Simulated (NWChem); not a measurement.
System: CHAuO$_{2}$; SMILES [O+]#[C-]->[Au][OH]

```xyz
5

Au    -0.0157     0.1989     0.0000
O     -0.0719     2.1429     0.0000
H      0.8293     2.5192     0.0000
O      0.0325    -2.8298     0.0000
C     -0.0192    -1.6783     0.0000
```
Atoms are numbered in this order, from 1.

All runs: NWChem. Structure relaxed at the PBE-D3(BJ)/def2-SVP level. def2 effective core potentials on Au; no spin-orbit coupling. Static field.

Q: Order these by “anisotropy (bohr³)”, lowest first: PBE/def2-SVPD; B3LYP/def2-SVPD; Hartree-Fock/def2-SVPD.

A: Hartree-Fock/def2-SVPD (27.4), B3LYP/def2-SVPD (44.7), PBE/def2-SVPD (50.4)
